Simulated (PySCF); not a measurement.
C₃H₈ClGe (SMILES [CH2][Ge]([CH3])([CH3])[Cl]), doublet, at a GFN2-xTB geometry. Base run: HF/3-21G in PySCF.

Here is a job for PySCF.
```python
from pyscf import gto, scf

mol = gto.M(
    atom='''
C    -0.68305837    1.77176368   -0.77881214
Ge   -0.07393345    0.02819388   -0.25814201
C     1.57475739   -0.53778847   -1.23747980
C    -1.48542404   -1.37348655   -0.45651371
Cl    0.42643528    0.12953197    1.80601347
H    -0.72044357    2.59780372   -0.09191640
H    -1.00750360    1.98572929   -1.78079424
H     2.38128154    0.16622811   -1.05817881
H     1.88766370   -1.51913946   -0.89391273
H     1.38305960   -0.58433370   -2.30430997
H    -1.09660135   -2.33504469   -0.13520646
H    -2.35020708   -1.12802580    0.15193832
H    -1.79842851   -1.45039674   -1.49247025
''',
    basis='3-21g',
    spin=1,
    verbose=4,
)

mf = scf.UHF(mol)
mf.kernel()
```

Variants of this job, named by their change:

```
change                                           ΔE vs base (mEh)  fitting functions  dipole (D)
-----------------------------------------------  ----------------  -----------------  ----------
base                                                        0.000                  -        3.57
auxbasis = default (with mf = mf.density_fit())             0.899                763        3.57
auxbasis = even-tempered beta=2.0                          -0.935                533        3.60
auxbasis = cc-pvtz-ri                                     -2459.6                771        3.58
auxbasis = def2-universal-jkfit                             0.899                763        3.57
auxbasis = def2-tzvp-ri                                   -2447.8                620        3.58
auxbasis = even-tempered beta=3.0                          14.553                343        3.60
auxbasis = even-tempered beta=1.6                          -0.979                761        3.59
only_dfj = on; auxbasis = def2-universal-jfit              -4.841                344        3.57
auxbasis = autoaux                                         -0.915                651        3.60
```

A fitting set is made for a task (jfit for Coulomb, jkfit for Coulomb and exchange, ri for correlation) and for a family of orbital bases.

Open shells are given as the SCF converged; they aren't shown to be the lowest states, and a large step between rows can be another state.
